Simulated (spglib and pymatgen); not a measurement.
YbPO4 structure problem

```yaml
crystal:
  lattice:
    - [-3.50301, 3.50301, 3.07294]
    - [3.50301, -3.50301, 3.07294]
    - [3.50301, 3.50301, -3.07294]
  atoms:
    - { symbol: Yb, position: [0.75000, 0.25000, 0.50000] }
    - { symbol: Yb, position: [0.00000, 0.00000, 0.00000] }
    - { symbol: P, position: [0.50000, 0.50000, 0.00000] }
    - { symbol: P, position: [0.25000, 0.75000, 0.50000] }
    - { symbol: O, position: [0.65279, 0.82824, 0.17545] }
    - { symbol: O, position: [0.57824, 0.90279, 0.67545] }
    - { symbol: O, position: [0.65279, 0.47734, 0.82455] }
    - { symbol: O, position: [0.22734, 0.90279, 0.32455] }
    - { symbol: O, position: [0.09721, 0.77266, 0.67545] }
    - { symbol: O, position: [0.17176, 0.34721, 0.82455] }
    - { symbol: O, position: [0.09721, 0.42176, 0.32455] }
    - { symbol: O, position: [0.52266, 0.34721, 0.17545] }
```

Task: Give the reciprocal lattice vectors (with 2π) and the volume of the Brillouin zone.

Result: rows in 1/Å:
```
0.0000  0.8968  1.0223
0.8968  0.0000  1.0223
0.8968  0.8968  0.0000
```

Zone volume 1.645 Å⁻³.

Task: How many irreducible k-points remain of a Γ-centred 6×6×6 mesh, with time reversal?

Result: 30 of 216.

Structure: Materials Project mp-4179, relaxed with DFT. Worked out with spglib and pymatgen to 0.01 Å.
